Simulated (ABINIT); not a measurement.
ABINIT run on GaN (R3m, 2 atoms in the cell): self-consistent single point.

Computed with PBE, norm-conserving pseudopotentials (PseudoDojo nc-sr-05 PBE standard) (plane waves; ABINIT).

```xyz
2
Lattice="0.0000 2.2487 2.2487 2.2487 0.0000 2.2487 2.2487 2.2487 0.0000" Properties=species:S:1:pos:R:3 pbc="T T T"
Ga     0.0289     0.0289     0.0289
N      1.1243     1.1243     1.1243
```

Reference input (self-consistent single point, DFT, PBE, plane waves, norm-conserving pseudopotentials (PseudoDojo nc-sr-05 PBE standard)): pseudos = [Ga.upf, N.upf]; ecut = 42 Ha; ixc = 11; occopt = 3; tsmear = 0.02 eV; ngkpt = 5 5 5; nshiftk = 1; shiftk = 0 0 0; potentials = PseudoDojo nc-sr-05 PBE standard; nband = 14; kptopt = 1; nstep = 80. This run's input differs from it in these lines:

```diff
@@ -21,3 +21,3 @@
 kptopt 1
-ngkpt 5 5 5
+ngkpt 9 9 9
 nshiftk 1
```

The program printed (abridged):

```
--- !BeginCycle
solver: {iscf: 7, nstep: 80, nline: 4, wfoptalg: 0, }
tolerances: {toldfe: 1.00E-09, }
...

     iter   Etot(hartree)      deltaE(h)  residm     vres2
 ETOT  1  -86.302780142834    -8.630E+01 6.280E-01 6.801E+02
 ETOT  2  -86.735093543684    -4.323E-01 2.501E-01 6.727E+02
 ETOT  3  -86.878773269228    -1.437E-01 2.216E-02 7.588E-01
 ETOT  4  -86.878900840716    -1.276E-04 5.893E-03 3.328E-02
 ETOT  5  -86.878903462241    -2.622E-06 2.986E-03 4.356E-03
 ETOT  6  -86.878904033259    -5.710E-07 4.383E-03 2.110E-04
 ETOT  7  -86.878904058028    -2.477E-08 1.036E-03 2.229E-05
 ETOT  8  -86.878904062445    -4.417E-09 1.307E-03 3.809E-07
 ETOT  9  -86.878904062517    -7.198E-11 1.980E-04 2.166E-08
 ETOT 10  -86.878904062522    -4.135E-12 1.989E-04 1.012E-09
 At SCF step   10, etot is converged :
  for the second time, diff in etot=  4.135E-12 < toldfe=  1.000E-09

 Cartesian components of stress tensor (hartree/bohr^3)
  sigma(1 1)= -2.29336372E-04  sigma(3 2)= -7.12738520E-05
  sigma(2 2)= -2.29336372E-04  sigma(3 1)= -7.12738520E-05
  sigma(3 3)= -2.29336372E-04  sigma(2 1)= -7.12738520E-05

 ----iterations are completed or convergence reached----

 reduced coordinates (array xred) for    2 atoms
       0.006419000003      0.006419000003      0.006419000003
       0.250000000000      0.250000000000      0.250000000000
 cartesian forces (eV/Angstrom) at end:
    1     -0.41730509022427    -0.41730509022427    -0.41730509022427
    2      0.41730509022427     0.41730509022427     0.41730509022427
 frms,max,avg= 4.1730509E-01 4.1730509E-01   6.024E-06  6.024E-06  6.024E-06 e/A
   [... lines left out ...]
 Fermi (or HOMO) energy (eV) =   6.25256   Average Vxc (eV)= -11.76886
   [... lines left out ...]
total_energy        : -8.68789040625216E+01
total_energy_eV     : -2.36409520778139E+03
band_energy         : -3.06092061869859E+00
...

-Cartesian components of stress tensor (GPa)         [Pressure=  6.7473E+00 GPa]
- sigma(1 1)= -6.74730789E+00  sigma(3 2)= -2.09694877E+00
- sigma(2 2)= -6.74730789E+00  sigma(3 1)= -2.09694877E+00
- sigma(3 3)= -6.74730789E+00  sigma(2 1)= -2.09694877E+00

 Calculation completed.
```

The run converged in 10 iterations. Against the reference run the free energy falls by 7.7 meV/atom, the pressure hardly changes (6.67 to 6.75 GPa), the largest force stays at 0.723 eV/Å and the gap on the mesh moves little (1.738 to 1.744 eV).

The starting cell has typed, rounded lattice constants, without a prior relaxation at this level. Its lattice was rescaled by up to half a per cent. One atom was moved a little off its site on purpose. With a pressure of about 7 GPa the cell is away from its equilibrium volume at this level.

Cost on one core of a shared machine: roughly 60 s.
